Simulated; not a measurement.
# Cost against accuracy: basis.ecutwfc for a sheet of RbH (4 atoms in the cell)

```
CELL_PARAMETERS angstrom
      4.68848     0.00000     0.00000
      0.00000     4.68848     0.00000
      0.00000     0.00000    16.74524
ATOMIC_POSITIONS crystal
  Rb 0.50000 0.00000 0.58197
  Rb 0.00000 0.50000 0.41803
  H  0.00000 0.00000 0.50000
  H  0.50000 0.50000 0.50000
```

Computed with PBE (plane waves, PAW).

Base settings: basis.ecutwfc = 420 eV; kpoints.mp_grid.grid = 7 7 1; hamiltonian.xc = pbe; hamiltonian.pseudopotentials = {kind: paw} (the program's default PAW files); scf.occupations.method = gaussian; scf.occupations.width = 0.136 eV.

Misses are taken against the tightest run, 840 eV, which need not be fully converged itself. The energy is the free energy per atom.

The count of work is k-points × plane waves × bands × iterations; it is no time, and leaves out set-up, grids and terms that scale otherwise. 

The starting cell was generated: these elements placed on a structure prototype, without a prior relaxation; it need not be a known phase or ordering of this composition. Its lattice was rescaled in the plane by a random factor within 2.5 % of one.

The runs (basis.ecutwfc): 170 eV | 210 eV | 250 eV | 295 eV | 335 eV | 380 eV | 420 eV | 485 eV | 545 eV | 630 eV | 735 eV | 840 eV.

Which is the coarsest setting among those run that, with all tighter ones, holds the energy within 20 meV/atom of the reference, and what does it save?

295 eV, off by 12 meV/atom; it needs 0.21 of the reference's count of work.

Which is the coarsest setting among those run that, with all tighter ones, holds the energy within 0.5 meV/atom of the reference, and what does it save?

485 eV, off by 0.19 meV/atom; it needs 0.44 of the reference's count of work.

What does the step from 210 eV to 485 eV buy?

It takes the miss in the energy from 87 to 0.19 meV/atom, for 3.5 times the count of work.

| basis.ecutwfc | energy less reference (meV/atom) | largest difference in the force on any atom (eV/Å) | count of work / reference |
|---|---|---|---|
| 170 eV | 328.60 | 0.060 | 0.088 |
| 210 eV | 87.03 | 0.009 | 0.13 |
| 250 eV | 30.07 | 0.000 | 0.16 |
| 295 eV | 11.80 | 0.003 | 0.21 |
| 335 eV | 5.26 | 0.002 | 0.25 |
| 380 eV | 2.03 | 0.000 | 0.31 |
| 420 eV | 0.84 | 0.000 | 0.35 |
| 485 eV | 0.19 | 0.000 | 0.44 |
| 545 eV | 0.05 | 0.000 | 0.52 |
| 630 eV | 0.03 | 0.000 | 0.65 |
| 735 eV | 0.02 | 0.000 | 0.82 |
| 840 eV | 0.00 | 0.000 | 1.0 |

Keys are those of the program.
